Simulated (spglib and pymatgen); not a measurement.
```cif
data_S16Tm8Zn4
_chemical_formula_sum 'Tm8 Zn4 S16'
_space_group_name_H-M_alt 'Pnma'
_space_group_IT_number 62
_space_group_name_Hall '-P 2ac 2n'
_cell_length_a 13.30612
_cell_length_b 7.74663
_cell_length_c 6.25277
_cell_angle_alpha 90.000
_cell_angle_beta 90.000
_cell_angle_gamma 90.000
loop_
_atom_site_label
_atom_site_type_symbol
_atom_site_symmetry_multiplicity
_atom_site_Wyckoff_symbol
_atom_site_fract_x
_atom_site_fract_y
_atom_site_fract_z
_atom_site_occupancy
Tm1 Tm 4 c 0.26538 0.25000 0.00374 1
Tm2 Tm 4 a 0.00000 0.00000 0.00000 1
Zn1 Zn 4 c 0.09213 0.25000 0.58801 1
S1 S 8 d 0.16823 0.01175 0.75672 1
S2 S 4 c 0.07074 0.75000 0.25610 1
S3 S 4 c 0.08998 0.25000 0.22386 1
```

List the strongest reflections for Fe Kα radiation (λ = 1.93735 Å).

Simulated powder pattern, Fe Kα, λ = 1.93735 Å (kinematic, ideal powder, no thermal factors, no anomalous dispersion; the 30 strongest lines at most, above 1 %, up to 2θ = 90°):

| 2θ (°) | I/Imax (%) | hkl |
|---|---|---|
| 19.71 | 38 | (101) |
| 24.48 | 78 | (111) |
| 31.06 | 58 | (301) |
| 33.64 | 52 | (220) |
| 33.86 | 22 | (400) |
| 34.38 | 84 | (311) |
| 35.28 | 93 | (121) |
| 36.10 | 22 | (002) |
| 42.99 | 12 | (321) |
| 46.61 | 8.7 | (501) |
| 48.70 | 14 | (131) |
| 49.02 | 13 | (511) |
| 50.17 | 100 | (222) |
| 50.33 | 43 | (402) |
| 54.89 | 24 | (331) |
| 55.81 | 19 | (521) |
| 58.26 | 11 | (113) |
| 60.02 | 28 | (040) |
| 60.44 | 48 | (620) |
| 61.80 | 9.5 | (303) |
| 63.81 | 10 | (313) |
| 64.37 | 16 | (701) |
| 64.39 | 11 | (123) |
| 69.13 | 14 | (341) |
| 72.46 | 12 | (622) |
| 76.59 | 8.7 | (004) |
| 79.75 | 11 | (523) |
| 82.06 | 22 | (442) |
| 82.55 | 11 | (802) |
| 86.30 | 14 | (224) |

Coordinates from mp-17043 of the Materials Project (computed, not measured). Worked out with spglib and pymatgen to 0.01 Å.
